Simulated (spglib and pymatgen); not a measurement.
```cif
data_Pd12Tl4
_chemical_formula_sum 'Tl4 Pd12'
_space_group_name_H-M_alt 'I4/mmm'
_space_group_IT_number 139
_space_group_name_Hall '-I 4 2'
_cell_length_a 4.14530
_cell_length_b 4.14530
_cell_length_c 15.46552
_cell_angle_alpha 90.000
_cell_angle_beta 90.000
_cell_angle_gamma 90.000
loop_
_atom_site_label
_atom_site_type_symbol
_atom_site_symmetry_multiplicity
_atom_site_Wyckoff_symbol
_atom_site_fract_x
_atom_site_fract_y
_atom_site_fract_z
_atom_site_occupancy
Tl1 Tl 4 e 0.00000 0.00000 0.12535 1
Pd1 Pd 4 c 0.00000 0.50000 0.00000 1
Pd2 Pd 4 d 0.00000 0.50000 0.25000 1
Pd3 Pd 4 e 0.00000 0.00000 0.37430 1
```

Task: List the strongest reflections for Cu Kα radiation (λ = 1.54184 Å).

Result: Simulated powder pattern, Cu Kα, λ = 1.54184 Å (kinematic, ideal powder, no thermal factors, no anomalous dispersion; the 30 strongest lines at most, above 1 %, up to 2θ = 90°):

| 2θ (°) | I/Imax (%) | hkl |
|---|---|---|
| 22.20 | 5.7 | (101) |
| 23.00 | 2.6 | (004) |
| 27.61 | 3.5 | (103) |
| 30.50 | 2.7 | (110) |
| 36.24 | 1.8 | (105) |
| 38.54 | 100 | (114) |
| 43.67 | 35 | (200) |
| 47.00 | 14 | (008) |
| 49.52 | 1.6 | (211) |
| 49.92 | 1.6 | (204) |
| 52.45 | 1.4 | (213) |
| 57.07 | 1.1 | (118) |
| 58.00 | 1.1 | (215) |
| 63.47 | 11 | (220) |
| 66.09 | 20 | (208) |
| 76.78 | 26 | (314) |
| 81.60 | 11 | (1 1 12) |
| 82.61 | 11 | (228) |

The structure is the DFT-relaxed one (GGA, GGA+U or r2SCAN) of Materials Project entry mp-1079938. Analysis: spglib and pymatgen, 0.01 Å.
